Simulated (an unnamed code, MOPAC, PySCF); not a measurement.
Breaking a bond: GeH, doublet.

Levels of theory: UMP2/3-21G = unrestricted MP2 (frozen core)/3-21G (PySCF 2.14.0); PM6, unrestricted, heats of formation (MOPAC); PM7, unrestricted, heats of formation (MOPAC); MRCISD+Q = FIC MRCISD+Q on CASSCF(5,5)/cc-pVTZ, cores with 3d frozen in the unnamed code.

Energies relative to the lowest point of each curve near equilibrium, in mEh; the last columns give the difference from MRCISD+Q:

```json
[
 {"R / Å": "1.19", "UMP2/3-21G": "79.9", "PM6": "58.4", "PM7": "43.6", "MRCISD+Q": "81.2", "UMP2/3-21G − MRCISD+Q": "-1.3", "PM6 − MRCISD+Q": "-22.8", "PM7 − MRCISD+Q": "-37.7"},
 {"R / Å": "1.29", "UMP2/3-21G": "39.8", "PM6": "25.9", "PM7": "20.4", "MRCISD+Q": "39.1", "UMP2/3-21G − MRCISD+Q": "0.7", "PM6 − MRCISD+Q": "-13.2", "PM7 − MRCISD+Q": "-18.7"},
 {"R / Å": "1.37", "UMP2/3-21G": "20.1", "PM6": "10.6", "PM7": "9.1", "MRCISD+Q": "19.0", "UMP2/3-21G − MRCISD+Q": "1.2", "PM6 − MRCISD+Q": "-8.4", "PM7 − MRCISD+Q": "-9.8"},
 {"R / Å": "1.44", "UMP2/3-21G": "9.4", "PM6": "3.0", "PM7": "3.3", "MRCISD+Q": "8.3", "UMP2/3-21G − MRCISD+Q": "1.1", "PM6 − MRCISD+Q": "-5.3", "PM7 − MRCISD+Q": "-5.0"},
 {"R / Å": "1.50", "UMP2/3-21G": "3.8", "PM6": "0.1", "PM7": "0.7", "MRCISD+Q": "3.0", "UMP2/3-21G − MRCISD+Q": "0.8", "PM6 − MRCISD+Q": "-2.9", "PM7 − MRCISD+Q": "-2.3"},
 {"R / Å": "1.57", "UMP2/3-21G": "0.5", "PM6": "0.0", "PM7": "0.0", "MRCISD+Q": "0.3", "UMP2/3-21G − MRCISD+Q": "0.2", "PM6 − MRCISD+Q": "-0.3", "PM7 − MRCISD+Q": "-0.3"},
 {"R / Å": "1.60", "UMP2/3-21G": "0.0", "PM6": "0.9", "PM7": "0.4", "MRCISD+Q": "0.0", "UMP2/3-21G − MRCISD+Q": "0.0", "PM6 − MRCISD+Q": "0.9", "PM7 − MRCISD+Q": "0.4"},
 {"R / Å": "1.65", "UMP2/3-21G": "0.1", "PM6": "3.3", "PM7": "1.7", "MRCISD+Q": "0.5", "UMP2/3-21G − MRCISD+Q": "-0.4", "PM6 − MRCISD+Q": "2.8", "PM7 − MRCISD+Q": "1.2"},
 {"R / Å": "1.70", "UMP2/3-21G": "1.1", "PM6": "6.8", "PM7": "3.9", "MRCISD+Q": "1.9", "UMP2/3-21G − MRCISD+Q": "-0.8", "PM6 − MRCISD+Q": "4.8", "PM7 − MRCISD+Q": "2.0"},
 {"R / Å": "1.79", "UMP2/3-21G": "5.0", "PM6": "15.2", "PM7": "9.6", "MRCISD+Q": "6.4", "UMP2/3-21G − MRCISD+Q": "-1.4", "PM6 − MRCISD+Q": "8.7", "PM7 − MRCISD+Q": "3.2"},
 {"R / Å": "1.86", "UMP2/3-21G": "9.3", "PM6": "23.0", "PM7": "15.3", "MRCISD+Q": "11.1", "UMP2/3-21G − MRCISD+Q": "-1.7", "PM6 − MRCISD+Q": "12.0", "PM7 − MRCISD+Q": "4.2"},
 {"R / Å": "1.97", "UMP2/3-21G": "17.9", "PM6": "36.8", "PM7": "25.3", "MRCISD+Q": "19.6", "UMP2/3-21G − MRCISD+Q": "-1.7", "PM6 − MRCISD+Q": "17.2", "PM7 − MRCISD+Q": "5.7"},
 {"R / Å": "2.12", "UMP2/3-21G": "33.6", "PM6": "55.4", "PM7": "38.4", "MRCISD+Q": "32.3", "UMP2/3-21G − MRCISD+Q": "1.3", "PM6 − MRCISD+Q": "23.1", "PM7 − MRCISD+Q": "6.1"}
]
```

UMP2/3-21G is furthest from MRCISD+Q at 1.86 (-1.7 mEh, below); its mean absolute difference over the points is 1.0 mEh.

PM6 is furthest from MRCISD+Q at 2.12 (23.1 mEh, above); its mean absolute difference over the points is 9.4 mEh.

PM7 is furthest from MRCISD+Q at 1.19 (-37.7 mEh, below); its mean absolute difference over the points is 7.4 mEh.

The scan ran from 1.19 to 6.40 Å; beyond the distances shown one of the unrestricted levels run for this scan, shown here or not, changes its spin distribution in one step. The unrestricted determinant behind UMP2/3-21G is spin-contaminated at 2.12 Å (<S²> up to 0.9, against 0.75 for a pure doublet).
